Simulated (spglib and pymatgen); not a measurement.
A powder of In$_{5}$AgS$_{8}$ is cubic.

Simulated powder pattern, Cu Kα1, λ = 1.54056 Å (kinematic, ideal powder, no thermal factors, no anomalous dispersion; the 18 strongest lines at most, above 1 %, up to 2θ = 90°):

```json
[
 {"2θ (°)": "14.08", "I/Imax (%)": "10.0"},
 {"2θ (°)": "23.09", "I/Imax (%)": "28"},
 {"2θ (°)": "27.15", "I/Imax (%)": "100"},
 {"2θ (°)": "28.38", "I/Imax (%)": "7.6"},
 {"2θ (°)": "32.89", "I/Imax (%)": "25"},
 {"2θ (°)": "40.57", "I/Imax (%)": "13"},
 {"2θ (°)": "43.15", "I/Imax (%)": "45"},
 {"2θ (°)": "47.20", "I/Imax (%)": "62"},
 {"2θ (°)": "53.18", "I/Imax (%)": "4.6"},
 {"2θ (°)": "55.30", "I/Imax (%)": "13"},
 {"2θ (°)": "58.72", "I/Imax (%)": "5.1"},
 {"2θ (°)": "63.96", "I/Imax (%)": "7.3"},
 {"2θ (°)": "65.86", "I/Imax (%)": "22"},
 {"2θ (°)": "68.97", "I/Imax (%)": "9.1"},
 {"2θ (°)": "75.60", "I/Imax (%)": "12"},
 {"2θ (°)": "78.54", "I/Imax (%)": "6.0"},
 {"2θ (°)": "84.93", "I/Imax (%)": "9.1"},
 {"2θ (°)": "87.80", "I/Imax (%)": "19"}
]
```

### Question
What lattice and cell parameters give these lines?

### Answer
With 1/d² = (h² + k² + l²)/a², the values of sin²θ stand in the ratios 3 : 8 : 11 : 12 : 16 : 24 : 27 : 32 : 40 : 43 : 48 : 56 : 59 : 64 : 75 : 80 : 91 : 96. Centring F, a = b = c = 10.884 Å, α = β = γ = 90.00°. Lines: 14.08° (111), 23.09° (220), 27.15° (311), 28.38° (222), 32.89° (400), 40.57° (422), 43.15° (511)+(333), 47.20° (440), 53.18° (620), 55.30° (533), 58.72° (444), 63.96° (642), 65.86° (731)+(553), 68.97° (800), 75.60° (751)+(555), 78.54° (840), 84.93° (931), 87.80° (844). The structure behind the pattern has space group F-43m (No. 216); the lines alone need not fix it.

Structure: Materials Project mp-36751, relaxed with DFT. Worked out with spglib and pymatgen to 0.01 Å.
